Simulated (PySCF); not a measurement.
Gas-phase reaction: 2 SnO + 6 H = Sn(OH)₂ + SnH₄

Method: PySCF energies plus ideal-gas RRHO corrections (1 bar). † marks an energy on the PBE0/def2-TZVP geometry and frequencies. MP2 freezes the core. Open shells (unrestricted): H (multiplicity 2); the rest are closed-shell singlets. Sn: scalar-relativistic def2 core potential, no spin-orbit coupling. Sn(OH)₂: computed as isolated molecules; such fragments, hydroxides, amides, oligomers or adducts are transient or little studied in the gas. MP2 isn't extrapolated to the basis-set limit.

ωB97M-V/def2-TZVP† gives ΔH°(298 K) = -1620 kJ.

Task: What do BLYP/def2-TZVP†, MP2/def2-SVP†, PBE/def2-TZVP† give?

Result: BLYP/def2-TZVP†: -1485 kJ; MP2/def2-SVP†: -1403 kJ; PBE/def2-TZVP†: -1492 kJ. For scale, ΔH°(298 K) is -1620 kJ at this level, -1619 kJ at ωB97X-V/def2-TZVP†, and runs from -1755 to -1398 kJ over the 18 levels computed.
